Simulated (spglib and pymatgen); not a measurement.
# KRb2GaF6 structure problem

```
CELL_PARAMETERS angstrom
      0.00000     4.37855     4.37855
      4.37855     0.00000     4.37855
      4.37855     4.37855     0.00000
ATOMIC_POSITIONS crystal
  K  0.50000 0.50000 0.50000
  Rb 0.75000 0.75000 0.75000
  Rb 0.25000 0.25000 0.25000
  Ga 0.00000 0.00000 0.00000
  F  0.78344 0.21656 0.78344
  F  0.21656 0.78344 0.21656
  F  0.78344 0.21656 0.21656
  F  0.21656 0.78344 0.78344
  F  0.78344 0.78344 0.21656
  F  0.21656 0.21656 0.78344
```

Q: Give it as an XYZ file.

A: 
```xyz
10
Lattice="0.0000 4.3785 4.3785 4.3785 0.0000 4.3785 4.3785 4.3785 0.0000" Properties=species:S:1:pos:R:3 pbc="T T T"
K      4.3785     4.3785     4.3785
Rb     6.5678     6.5678     6.5678
Rb     2.1893     2.1893     2.1893
Ga     0.0000     0.0000     0.0000
F      4.3785     6.8607     4.3785
F      4.3785     1.8964     4.3785
F      1.8964     4.3786     4.3786
F      6.8607     4.3785     4.3785
F      4.3785     4.3785     6.8607
F      4.3785     4.3785     1.8964
```

The structure is the DFT-relaxed one (GGA, GGA+U or r2SCAN) of Materials Project entry mp-13190. By spglib and pymatgen, symprec 0.01 Å.
